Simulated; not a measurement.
Input and output of a self-consistent single point for NaH (Fm-3m, 2 atoms in the cell) (unnamed code).

Method of the run: PBE0, default PAW files made with PBE (plane waves; the unnamed code).

```
CELL_PARAMETERS angstrom
      0.00000     2.38642     2.38642
      2.38642     0.00000     2.38642
      2.38642     2.38642     0.00000
ATOMIC_POSITIONS crystal
  Na 0.00000 0.00000 0.00000
  H  0.50000 0.50000 0.50000
```

Reference input (self-consistent single point, DFT, PBE0, plane waves, default PAW files made with PBE): basis.ecutwfc = 420 eV; kpoints.mp_grid.grid = 8 8 8; hamiltonian.xc = pbe0; hamiltonian.pseudopotentials = {kind: paw} (the program's default PAW files); scf.occupations.method = fixed. This run's input differs from it in these lines:

Input for the unnamed code:
```diff
@@ -12,3 +12,3 @@
 kpoints:
-  mp_grid: { grid: [8, 8, 8] }
+  mp_grid: { grid: [10, 10, 10] }
 hamiltonian:
```

Output (repeated stretches shortened):

```
   [... inner SCF lines left out ...]
SCF 1 stopped early in 2 iterations: F = -1502.677415 eV  dr2 = 1.22e-5
Functional: x = 0.75 pbe(κ = 0.804, μ = 0.2195149727645171) + 0.25 exact, c = pbe(β = 0.06672455060314922)
Exchange kernel: α = 0.2500, full range, Wigner–Seitz truncation, v(0) = 31339.5359 eV·Å³, q-mesh 10×10×10, nearest image of the exchange supercell L = 33.75 …
SCF 2 stopped early in 5 iterations: F = -1503.057320 eV  dr2 = 1.61e-6
hybrid outer 1: dexx = +1.870e-3 eV, tail = 8.23e-6 eV
Exchange kernel: α = 0.2500, full range, Wigner–Seitz truncation, v(0) = 31339.5359 eV·Å³, q-mesh 10×10×10, nearest image of the exchange supercell L = 33.75 …
SCF 3 converged in 4 iterations: F = -1503.057270 eV  dr2 = 1.25e-10
hybrid outer 2: dexx = +7.277e-8 eV, tail = 2.08e-9 eV, Δε = 3.10e-3 eV (about 8.34e-5 eV left of the loop's levels)
the search or the solves at the SCF's close seem to have found levels that the self-consistency loop had missed (the run counts 2) …
hybrid SCF converged: 2 outer / 9 inner (+2 warm-up), last move |dexx| = 7.28e-8 eV, tail = 2.08e-9 eV
Stability not checked (fock_operator)
Free energy (F): -1503.057270 eV
Frozen-core exchange: fock
Internal energy: -1503.057270 eV  (E = F + TS)
E sigma→0 (E₀):  -1503.057270 eV
Fermi energy:    -0.136583 eV
--- Forces (eV/Å), atoms counted from 1 ---
  atom   1  Na     0.00000000    -0.00000000     0.00000000
  atom   2  H      0.00000000     0.00000000     0.00000000
--- Stress (GPa, compression-positive) ---
        0.532750       0.000000       0.000000
       -0.000000       0.532750      -0.000000
        0.000000       0.000000       0.532750
  P = ⅓ Tr σ = 0.5327 GPa (5.327 kbar)
  The stress holds the Pulay correction. Without it, at fixed plane waves, as pw.x and ABINIT print it: P = 0.4755 GPa
```

The run converged, with 11 iterations in all over 3 SCF loops. Against the reference run the free energy is nearly the same (within 1 meV/atom), the pressure stays at 0.53 GPa and the gap on the mesh goes from 5.602 to 5.621 eV.

The starting cell comes from a database of computed structures (which also holds hypothetical and non-ambient phases and stackings), without a prior relaxation at this level. The unnamed code's pressure includes its estimate of the finite-basis (Pulay) stress.
